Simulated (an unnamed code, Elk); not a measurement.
# How Fe2SbAs (model structure) absorbs and reflects light

Aim: the dielectric function of Fe2SbAs (model structure), and the optical constants that follow from it. The cell was made here by substitution or stacking, whether or not such a phase is known. It was built so: 1 of the 2 Sb atoms of the cell replaced by As in the P6_3/mmc structure of FeSb. The cell is first relaxed with the unnamed code.

Calculated with Elk 11.2.3 (patched build); DFT, PBEsol, all-electron APW+lo, Dirac cores, scalar-relativistic bands, independent-particle optical response without local fields.

## Step 1: Set-up

The structure is hexagonal, space group P-6m2 (No. 187). Conventional cell: a = 3.925 Å, b = 3.925 Å, c = 4.960 Å, α = 90.00°, β = 90.00°, γ = 120.00°. Sb has 6 Fe at 2.58 Å and 6 As at 3.36 Å nearest. Nearest to As lie 6 Fe at 2.58 Å and 6 Sb at 3.36 Å. Fe has 2 Fe at 2.48 Å and 3 As at 2.58 Å and 3 Sb at 2.58 Å nearest. 1 of the 2 Sb atoms of the cell replaced by As in the P6_3/mmc structure of FeSb. Farther neighbours are not listed.

## Step 2: Relaxation

The structure was built or cut out here, so it is relaxed before any spectrum is computed.

This step: DFT, PBEsol, plane-wave PAW, default files, scalar-relativistic, relaxation (unnamed code).

File input.yaml:

```yaml
crystal:
  lattice:
    - [3.92516605, 0.0, 0.0]
    - [-1.96258303, 3.39929351, 0.0]
    - [0.0, 0.0, 4.959631]
  atoms:
    - { symbol: Sb, position: [0.33333333, 0.66666667, 0.25] }
    - { symbol: As, position: [0.66666667, 0.33333333, 0.75] }
    - { symbol: Fe, position: [0.0, 0.0, 0.5], spin: 3.0 }
    - { symbol: Fe, position: [0.0, 0.0, 0.0], spin: 3.0 }
magnetization:
  spin_polarized: true
kpoints:
  mp_grid: { grid: [7, 7, 5] }
scf:
  occupations: { method: fermi_dirac, width: 0.05 }
hamiltonian:
  xc: pbesol
output:
  forces: true
  stress: true
relax:
  f_tol: 0.02
  max_steps: 50
  cell: {}
```

Command:

```console
> dft run input.yaml --threads 2 --pin off --max-ram 5120MiB --backend cpu --events-out ev --progress --plain --runs-dir out
```

Numbers of over 12 decimals in the logs are rounded to 6 here.

What it wrote:

```text
Engine: dft, aarch64-unknown-linux-gnu
Pseudopotentials: kind: paw
Pseudopotential: Sb, paw, valence charge 15, recommended cutoff 420 eV (normal), Sb.paw
Pseudopotential: As, paw, valence charge 15, recommended cutoff 420 eV (normal), As.paw
Pseudopotential: Fe, paw, valence charge 16, recommended cutoff 420 eV (normal), Fe.paw
Functional definition: PBEsol
  exchange = pbesol_x
  correlation = pbesol_c
Crystal: 4 atoms, lattice volume = 66.175 Å³
Basis set: ecut = 420 eV, 1313 PW (Γ), exchange–correlation on 54×54×72 points (8 copies of the dense FFT grid, shifted against one another)
Bands: 41, of which v1, the nominal top of the filled ones, is band 31 counted from 1 (30 counted from 0)
Symmetry: 12 space group operations
Space group: P-6m2 (ITA 187), of the structure as read, at distance tolerance 4.0e-5 Å
Magnetic group: BNS 187.209 (UNI 1439), of the structure as read, at distance tolerance 4.0e-5 Å
k-points: 24 of 245 (time reversal used)
Non-local potential: Sb, projectors of the file, l = 0: 2, l = 1: 2, l = 2: 2, l = 3: 2
Non-local potential: As, projectors of the file, l = 0: 2, l = 1: 2, l = 2: 3, l = 3: 1
Non-local potential: Fe, projectors of the file, l = 0: 3, l = 1: 2, l = 2: 3, l = 3: 1
PAW form: soft (Blöchl's): semilocal exchange-correlation on the pseudo side does not see the compensation charge
PAW frozen core: Sb, regenerated for the run's functional, and the local potential with it (the file was generated under x = pbe(κ = 0.804, μ = 0.219515), c = pbe(β = 0.066725))
PAW frozen core: As, regenerated for the run's functional, and the local potential with it (the file was generated under x = pbe(κ = 0.804, μ = 0.219515), c = pbe(β = 0.066725))
PAW frozen core: Fe, regenerated for the run's functional, and the local potential with it (the file was generated under x = pbe(κ = 0.804, μ = 0.219515), c = pbe(β = 0.066725))
PAW one-centre angular grid: Sb, 590 points (default); XC on 64 Gauss nodes
PAW one-centre angular grid: As, 590 points (default); XC on 64 Gauss nodes
PAW one-centre angular grid: Fe, 590 points (default); XC on 64 Gauss nodes
Initial density: superposition of atomic densities (chi_scale 0.1, normalization cell)
Starting moments: Σ|m| = 6 μB on 2 of 4 sites
Initial wavefunctions: pseudopotential atomic-orbital guess
Functional: x = pbesol(κ = 0.804, μ = 0.123457), c = pbesol(β = 0.046)
iter 1 solved again at ethr=1.56e-3 eV; its pass at ethr=3.10e-3 eV (dr2=9.70e-1 eV) is discarded
SCF iter   1: F=—  HF=-20116.940734 eV  |F-HF|=—  |Δ(HF+E_count)|=         —  Δρ=2.54e-2 (↑2.54e-2 ↓2.40e-2)  dr2=9.79e-1  dr2_m=8.45e-2  M=5.057 μB ∫|m|=5.562 μB  β_m=0.30  ethr=1.56e-3  ⟨swp⟩=1.1  Hψ=9799  notcnv=0
Mixer restart at iter 1: flushing history
preconditioner: auto → Kerker (q_TF=auto, 2.699 Å⁻¹)  [metal: Δε(μ)=0.011 eV  Ē_g=8.418 eV  σ=0.050 eV  W_gap=0.05  n_scr=22 (ndim 8)  ℏωp=23.3 eV  f_vac=0.000  D(μ)=5.82/eV (n_scr^D=72)]
spin=Collinear: Kerker preconditioning applied to the charge; magnetization (m = ρ↑ − ρ↓) channel mixes plain (no charge-response kernel on spin).
SCF iter   2: F=—  HF=-20117.193040 eV  |F-HF|=—  |Δ(HF+E_count)|=   2.52e-1  Δρ=2.01e-2 (↑1.53e-2 ↓2.01e-2)  dr2=7.42e-1  dr2_m=8.36e-2  M=4.860 μB ∫|m|=5.412 μB  β_m=0.53  ethr=1.56e-3  ⟨swp⟩=2.0  Hψ=2393  notcnv=0
SCF iter   3: F=—  HF=-20118.061700 eV  |F-HF|=—  |Δ(HF+E_count)|=   8.69e-1  Δρ=2.32e-2 (↑1.22e-2 ↓2.32e-2)  dr2=7.42e-1  dr2_m=1.26e-1  M=4.537 μB ∫|m|=5.169 μB  β_m=0.52  ethr=1.20e-3  ⟨swp⟩=2.0  Hψ=2422  notcnv=0  defer=3
SCF iter   4: F=—  HF=-20118.598321 eV  |F-HF|=—  |Δ(HF+E_count)|=   5.37e-1  Δρ=1.92e-2 (↑9.88e-3 ↓1.92e-2)  dr2=3.78e-1  dr2_m=1.01e-1  M=4.144 μB ∫|m|=4.824 μB  β_m=0.28  ethr=1.20e-3  ⟨swp⟩=2.0  Hψ=2693  notcnv=0  defer=129
SCF iter   5: F=—  HF=-20118.730670 eV  |F-HF|=—  |Δ(HF+E_count)|=   1.32e-1  Δρ=1.72e-2 (↑1.72e-2 ↓7.47e-3)  dr2=1.32e-1  dr2_m=5.85e-2  M=3.894 μB ∫|m|=4.555 μB  β_m=0.81  ethr=6.10e-4  ⟨swp⟩=2.1  Hψ=2681  notcnv=0  defer=129
SCF iter   6: F=—  HF=-20118.852019 eV  |F-HF|=—  |Δ(HF+E_count)|=         —  Δρ=1.09e-2 (↑1.09e-2 ↓6.40e-3)  dr2=1.18e-2  dr2_m=4.44e-2  M=3.150 μB ∫|m|=3.702 μB  β_m=0.94  ethr=2.13e-4  ⟨swp⟩=2.6  Hψ=3311  notcnv=0  defer=130
Mixer restart at iter 6: flushing history
SCF iter   7: F=—  HF=-20118.858566 eV  |F-HF|=—  |Δ(HF+E_count)|=   6.55e-3  Δρ=8.08e-3 (↑4.73e-3 ↓8.08e-3)  dr2=7.71e-2  dr2_m=2.12e-3  M=3.115 μB ∫|m|=3.648 μB  β_m=0.94  ethr=1.90e-5  ⟨swp⟩=2.2  Hψ=3841  notcnv=0  defer=130
SCF iter   8: F=—  HF=-20118.862707 eV  |F-HF|=—  |Δ(HF+E_count)|=   4.14e-3  Δρ=7.82e-3 (↑7.82e-3 ↓1.64e-3)  dr2=2.02e-2  dr2_m=1.02e-2  M=3.042 μB ∫|m|=3.562 μB  β_m=0.87  ethr=1.90e-5  ⟨swp⟩=2.7  Hψ=4038  notcnv=0  defer=130
SCF iter   9: F=—  HF=-20118.852813 eV  |F-HF|=—  |Δ(HF+E_count)|=   9.89e-3  Δρ=2.12e-3 (↑2.12e-3 ↓7.17e-4)  dr2=1.63e-3  dr2_m=8.60e-4  M=3.023 μB ∫|m|=3.538 μB  β_m=0.79  ethr=1.90e-5  ⟨swp⟩=2.0  Hψ=3961  notcnv=0  defer=134
SCF iter  10: F=—  HF=-20118.850995 eV  |F-HF|=—  |Δ(HF+E_count)|=   1.82e-3  Δρ=9.07e-4 (↑9.07e-4 ↓7.43e-4)  dr2=1.10e-3  dr2_m=5.06e-6  M=3.016 μB ∫|m|=3.527 μB  β_m=0.84  ethr=2.64e-6  ⟨swp⟩=2.0  Hψ=2999  notcnv=0  defer=134
SCF iter  11: F=—  HF=-20118.851363 eV  |F-HF|=—  |Δ(HF+E_count)|=   3.67e-4  Δρ=5.21e-4 (↑4.34e-4 ↓5.21e-4)  dr2=4.55e-4  dr2_m=1.90e-6  M=3.025 μB ∫|m|=3.536 μB  β_m=0.92  ethr=1.77e-6  ⟨swp⟩=2.1  Hψ=2284  notcnv=0  defer=134
SCF iter  12: F=—  HF=-20118.851392 eV  |F-HF|=—  |Δ(HF+E_count)|=   2.98e-5  Δρ=3.59e-5 (↑2.77e-5 ↓3.59e-5)  dr2=2.67e-6  dr2_m=6.22e-8  M=3.031 μB ∫|m|=3.543 μB  β_m=0.96  ethr=7.33e-7  ⟨swp⟩=2.0  Hψ=2385  notcnv=0  defer=134
SCF iter  13: F=—  HF=-20118.851393 eV  |F-HF|=—  |Δ(HF+E_count)|=   9.49e-7  Δρ=1.69e-5 (↑1.69e-5 ↓1.17e-5)  dr2=6.06e-7  dr2_m=2.13e-8  M=3.032 μB ∫|m|=3.544 μB  β_m=0.98  ethr=4.30e-9  ⟨swp⟩=2.0  Hψ=3463  notcnv=0  defer=134
SCF iter  14: F=-20118.851393 eV  HF=-20118.851393 eV  |F-HF|=3.33e-8  |Δ(HF+E_count)|=   8.80e-9  Δρ=7.10e-6 (↑5.69e-6 ↓7.10e-6)  dr2=8.37e-8  dr2_m=5.76e-10  M=3.032 μB ∫|m|=3.544 μB  ethr=1.61e-10  ⟨swp⟩=2.6  Hψ=6533  notcnv=0
SCF 1 converged in 14 iterations: F = -20118.851393 eV  dr2 = 8.37e-8
  greatest PAW one-centre occupation: 1.002 electrons in one spin orbital (limit 2), on the Fe atom at site 2 (counted from 0), in its partial waves of l = 1
relax step   1: F+E_penalty+E_count = -20118.85139324 eV  Δ(F+E_penalty+E_count) = +0.000e0 eV  max|allowed force component| = 8.316e-1 eV/Å  Δτ_max = 0.0000 Å  P = -8.394 GPa  Ω = 66.175 Å³  (14 SCF iters, dr2 threshold 1.00e-7 eV, accepted)
[...]
SCF iter  11: F=-20119.102959 eV  HF=-20119.102959 eV  |F-HF|=8.33e-8  |Δ(HF+E_count)|=  4.07e-10  Δρ=6.08e-6 (↑6.08e-6 ↓5.90e-6)  dr2=9.10e-8  dr2_m=2.49e-11  M=1.699 μB ∫|m|=2.033 μB  ethr=1.46e-10  ⟨swp⟩=2.0  Hψ=5227  notcnv=0
SCF 3 converged in 11 iterations: F = -20119.102959 eV  dr2 = 9.10e-8
  greatest PAW one-centre occupation: 1.002 electrons in one spin orbital (limit 2), on the Fe atom at site 3 (counted from 0), in its partial waves of l = 1
relax step   3: F+E_penalty+E_count = -20119.10295893 eV  Δ(F+E_penalty+E_count) = -5.333e-2 eV  max|allowed force component| = 2.414e-1 eV/Å  Δτ_max = 0.0442 Å  P = +2.030 GPa  Ω = 59.535 Å³  energy of the carried Pulay correction = +2.652e-3 eV  (11 SCF iters, dr2 threshold 4.00e-7 eV, accepted)
[...]
relax step   4: F+E_penalty+E_count = -20119.11134080 eV  Δ(F+E_penalty+E_count) = -8.382e-3 eV  max|allowed force component| = 3.257e-2 eV/Å  Δτ_max = 0.0165 Å  P = +0.046 GPa  Ω = 60.241 Å³  energy of the carried Pulay correction = +2.357e-3 eV  (9 SCF iters, dr2 threshold 4.00e-7 eV, accepted)
[...]
relax step   5: F+E_penalty+E_count = -20119.11139369 eV  Δ(F+E_penalty+E_count) = -5.290e-5 eV  max|allowed force component| = 9.625e-3 eV/Å  Δτ_max = 0.0025 Å  P = -0.077 GPa  Ω = 60.290 Å³  energy of the carried Pulay correction = +2.336e-3 eV  (8 SCF iters, dr2 threshold 6.63e-8 eV, accepted)
[...]
relax step   6: F+E_penalty+E_count = -20119.11141833 eV  Δ(F+E_penalty+E_count) = -2.463e-5 eV  max|allowed force component| = 1.947e-4 eV/Å  Δτ_max = 0.0005 Å  P = +0.002 GPa  Ω = 60.260 Å³  energy of the carried Pulay correction = +2.349e-3 eV  (7 SCF iters, dr2 threshold 1.65e-8 eV, accepted)
Initial wavefunctions: pseudopotential atomic-orbital guess (no wavefunctions were taken with the density)
iter 1 solved again at ethr=3.98e-8 eV; its pass at ethr=3.10e-3 eV (dr2=2.47e-5 eV) is discarded
SCF iter   1: F=—  HF=-20119.109282 eV  |F-HF|=—  |Δ(HF+E_count)|=         —  Δρ=6.01e-5 (↑5.35e-5 ↓6.01e-5)  dr2=1.52e-6  dr2_m=4.27e-8  M=1.714 μB ∫|m|=2.050 μB  β_m=0.65  ethr=3.98e-8  ⟨swp⟩=3.8  Hψ=13374  notcnv=0
preconditioner: auto → none  [metal: Δε(μ)=0.035 eV  Ē_g=8.737 eV  σ=0.050 eV  W_gap=0.17  n_scr=8 (ndim 8)  ℏωp=24.4 eV  f_vac=0.001  D(μ)=3.02/eV (n_scr^D=22)]
SCF iter   2: F=—  HF=-20119.109268 eV  |F-HF|=—  |Δ(HF+E_count)|=   1.36e-5  Δρ=2.17e-5 (↑2.00e-5 ↓2.17e-5)  dr2=2.61e-7  dr2_m=5.70e-9  M=1.714 μB ∫|m|=2.050 μB  β_m=0.51  ethr=2.46e-9  ⟨swp⟩=2.0  Hψ=3065  notcnv=0
SCF iter   3: F=—  HF=-20119.109269 eV  |F-HF|=—  |Δ(HF+E_count)|=   2.40e-7  Δρ=1.06e-5 (↑1.06e-5 ↓1.01e-5)  dr2=6.66e-8  dr2_m=5.06e-9  M=1.714 μB ∫|m|=2.050 μB  β_m=0.54  ethr=4.21e-10  ⟨swp⟩=2.0  Hψ=3067  notcnv=0
SCF iter   4: F=—  HF=-20119.109269 eV  |F-HF|=—  |Δ(HF+E_count)|=   9.93e-8  Δρ=6.68e-6 (↑2.93e-6 ↓6.68e-6)  dr2=4.09e-8  dr2_m=5.21e-9  M=1.714 μB ∫|m|=2.050 μB  β_m=0.53  ethr=1.07e-10  ⟨swp⟩=2.0  Hψ=2538  notcnv=0
SCF iter   5: F=—  HF=-20119.109269 eV  |F-HF|=—  |Δ(HF+E_count)|=   5.23e-8  Δρ=3.90e-6 (↑2.97e-6 ↓3.90e-6)  dr2=3.70e-9  dr2_m=5.37e-9  M=1.713 μB ∫|m|=2.050 μB  β_m=0.76  ethr=6.60e-11  ⟨swp⟩=2.0  Hψ=2468  notcnv=0
SCF iter   6: F=—  HF=-20119.109269 eV  |F-HF|=—  |Δ(HF+E_count)|=   5.52e-8  Δρ=2.72e-6 (↑6.06e-7 ↓2.72e-6)  dr2=5.92e-9  dr2_m=7.75e-10  M=1.713 μB ∫|m|=2.050 μB  β_m=0.77  ethr=5.97e-12  ⟨swp⟩=2.4  Hψ=3444  notcnv=0
SCF iter   7: F=—  HF=-20119.109269 eV  |F-HF|=—  |Δ(HF+E_count)|=   6.73e-9  Δρ=3.35e-6 (↑3.35e-6 ↓9.03e-7)  dr2=9.28e-9  dr2_m=1.05e-9  M=1.713 μB ∫|m|=2.050 μB  β_m=0.61  ethr=5.97e-12  ⟨swp⟩=3.0  Hψ=3646  notcnv=0
SCF iter   8: F=—  HF=-20119.109269 eV  |F-HF|=—  |Δ(HF+E_count)|=   1.99e-9  Δρ=1.28e-6 (↑1.28e-6 ↓6.44e-7)  dr2=1.96e-9  dr2_m=6.82e-11  M=1.713 μB ∫|m|=2.050 μB  β_m=0.63  ethr=5.97e-12  ⟨swp⟩=2.0  Hψ=2460  notcnv=0
SCF iter   9: F=—  HF=-20119.109269 eV  |F-HF|=—  |Δ(HF+E_count)|=  1.75e-10  Δρ=4.15e-7 (↑4.15e-7 ↓9.22e-8)  dr2=1.27e-10  dr2_m=1.76e-11  M=1.713 μB ∫|m|=2.050 μB  β_m=0.73  ethr=3.15e-12  ⟨swp⟩=2.0  Hψ=2452  notcnv=0
SCF iter  10: F=—  HF=-20119.109269 eV  |F-HF|=—  |Δ(HF+E_count)|=  6.18e-11  Δρ=1.17e-7 (↑7.26e-8 ↓1.17e-7)  dr2=2.21e-11  dr2_m=4.06e-13  M=1.713 μB ∫|m|=2.050 μB  β_m=0.79  ethr=1.00e-12  ⟨swp⟩=1.5  Hψ=2033  notcnv=0
SCF iter  11: F=-20119.109269 eV  HF=-20119.109269 eV  |F-HF|=3.64e-12  |Δ(HF+E_count)|=  5.46e-11  Δρ=8.54e-8 (↑6.68e-8 ↓8.54e-8)  dr2=1.46e-11  dr2_m=6.20e-14  M=1.713 μB ∫|m|=2.050 μB  ethr=1.00e-12  ⟨swp⟩=3.0  Hψ=6251  notcnv=0
SCF 7 converged in 11 iterations: F = -20119.109269 eV  dr2 = 1.46e-11
relax step   7: F+E_penalty+E_count = -20119.10926888 eV  Δ(F+E_penalty+E_count) = +2.149e-3 eV  max|allowed force component| = 3.018e-4 eV/Å  Δτ_max = 0.0000 Å  P = +0.005 GPa  Ω = 60.260 Å³  stress off target by 1.36e-2 GPa  SCF on the basis re-selected at this cell (its energy is not comparable with the rows above)  (11 SCF iters)
basis re-selected at this cell: Δ(F+E_penalty+E_count) = +2.149e-3 eV, ΔP = +0.002 GPa vs the last step (what re-selecting the basis moved, of the pressure what is left beyond the Pulay correction that the steps carried, after the strain that the cell walked since its last selection, with what the two solves' SCF thresholds leave and, on support functions, any second-order correction that the steps lacked; it is no m [...]
SCF converged after 11 iterations
Magnetization: 1.7134 μB (31.8567 up, 30.1433 down)
Absolute magnetization: 2.0501 μB (∫|ρ↑−ρ↓|, with the PAW one-centre terms)
Spin contamination: 0.0478 ħ² per cell (⟨S²⟩ above its minimum at these occupations)
Per-site moments (μB) at R_I (Å): [(-0.041759, 1.046510), (-0.034400, 1.012652), (0.903669, 0.947706), (0.903669, 0.947706)]
Free energy (F): -20119.109269 eV
Harris-Foulkes:  -20119.109269 eV  (|F-HF|=3.64e-12)
Internal energy: -20119.083628 eV  (E = F + TS)
E sigma→0 (E₀):  -20119.096449 eV
Entropy (-TS):   -0.025640 eV (-6.410 meV/atom)
Fermi energy:    16.251910 eV
--- Per-component energies (eV) ---
  E_band       = -716.237047
  E_kinetic    = 1028.427683
  E_local      = -7528.128558  (includes V_loc(G=0)·N_el)
  E_nonlocal   = 138.070064
  E_hartree    = 3498.815838
  E_xc         = -454.631863
  E_vxc        = -484.604551  (∫ρ·V_xc dr)
  E_paw        = -8967.847914  (= ΣΔE_a)
  E_vpaw       = -867.635377  (= ΣTr[D̂ρ^β])
  E_aug_tail   = 0.001691  (compensation charges beyond the density's cutoff)
  E_ewald      = -7835.447260
  E_core_change = 1.656689  (= ΣΔE_core)
  E_smearing   = -0.025640  (= −TS)
  E_closure    = 0.000000  (closes the sum)
  Σ components = -20119.109269   (vs F -20119.109269, Δ=0.00e0)
--- Forces (eV/Å), atoms counted from 1 ---
  atom   1  Sb     0.00000000     0.00000000     0.00000000
  atom   2  As    -0.00000000    -0.00000000    -0.00000000
  atom   3  Fe     0.00000000     0.00000000     0.00030182
  atom   4  Fe     0.00000000     0.00000000    -0.00030182
  max |Σ_I F_I| component: 6.36e-17 eV/Å
--- Stress (GPa, compression-positive) ---
        0.000036       0.000000       0.000000
        0.000000       0.000036      -0.000000
        0.000000      -0.000000       0.013576
  P = ⅓ Tr σ = 0.0045 GPa (0.045 kbar)
--- Relaxed structure (6 steps of the walk, 6 accepted, 1 SCFs on fresh bases) ---
  F+E_penalty+E_count = -20119.10926888 eV   max|allowed force component| = 3.018e-4 eV/Å   (the final SCF, on the basis selected at the relaxed cell)
  cell:  # Å, volume = 60.2599 Å³
    - [3.757798, 2.7636609882671017e-9, 0]
    - [-1.878899, 3.254348, 3.08892206303711e-18]
    - [0, 4.506793418768023e-18, 4.927547]
  atoms:
    - { symbol: Sb, position: [0.333333, 0.666667, 0.25] }
    - { symbol: As, position: [0.666667, 0.333333, 0.750000] }
    - { symbol: Fe, position: [-2.2778951713986176e-19, -4.555790336993894e-19, 0.516875] }
    - { symbol: Fe, position: [2.2778951713985863e-19, 4.555790336993893e-19, -0.016875] }
```

Wall time 56 s (2 threads of Arm Neoverse V2, shared host); peak memory 0.42 GiB.

Relaxation path:

| step | energy less that of the first step (eV) | largest force component (eV/Å) | pressure (GPa) | volume (Å³) |
| --- | --- | --- | --- | --- |
| 1 | 0.0000 | 0.8316 | -8.39 | 66.18 |
| 2 | -0.1982 | 0.7403 | -1.90 | 61.60 |
| 3 | -0.2516 | 0.2414 | 2.03 | 59.54 |
| 4 | -0.2599 | 0.0326 | 0.05 | 60.24 |
| 5 | -0.2600 | 0.0096 | -0.08 | 60.29 |
| 6 | -0.2600 | 0.0002 | 0.00 | 60.26 |
| 7* | -0.2579 | 0.0003 | 0.00 | 60.26 |

Relaxation steps marked * repeat the geometry before them on a plane-wave basis chosen anew for their cell, so energy and pressure can jump there.

The run keeps the 12 symmetry operations that it works with, so distortions that break them were not tested.

| conventional cell, symmetrised | before | after | change |
| --- | --- | --- | --- |
| a (Å) | 3.925 | 3.758 | -4.3 % |
| b (Å) | 3.925 | 3.758 | -4.3 % |
| c (Å) | 4.960 | 4.928 | -0.6 % |
| volume (Å³/atom) | 16.54 | 15.06 | -8.9 % |

The atoms that moved most (Å, as changes of fractional coordinates times the final cell):

| atom | dx | dy | dz | length |
| --- | --- | --- | --- | --- |
| Fe3 | 0.000 | 0.000 | 0.083 | 0.083 |
| Fe4 | 0.000 | 0.000 | -0.083 | 0.083 |

The relaxed structure:

```cif
data_structure
_symmetry_space_group_name_H-M 'P 1'
_symmetry_Int_Tables_number 1
_cell_length_a 3.7578
_cell_length_b 3.7578
_cell_length_c 4.9275
_cell_angle_alpha 90.000
_cell_angle_beta 90.000
_cell_angle_gamma 120.000
_cell_volume 60.26
loop_
_atom_site_label
_atom_site_type_symbol
_atom_site_fract_x
_atom_site_fract_y
_atom_site_fract_z
_atom_site_occupancy
Sb1 Sb 0.33333 0.66667 0.25000 1
As2 As 0.66667 0.33333 0.75000 1
Fe3 Fe 0.00000 0.00000 0.51688 1
Fe4 Fe 0.00000 0.00000 0.98312 1
```

The relaxation ends with a largest force component of 3.0e-4 eV/Å and a pressure of 0.00 GPa.

(Continued in part 2 of 3.)

[Machine, clock and banner lines and Python warnings are left out of the logs.]

[Logs are printed without paths, hosts, clocks, repeated set-up lines and the standing remarks that a program may print on its own settings, such as how far it seeks lower states.]

[Hosts, paths, dates, database ids (printed as entryN), source tags and the programs' standing remarks are cut or masked in the printed files.]
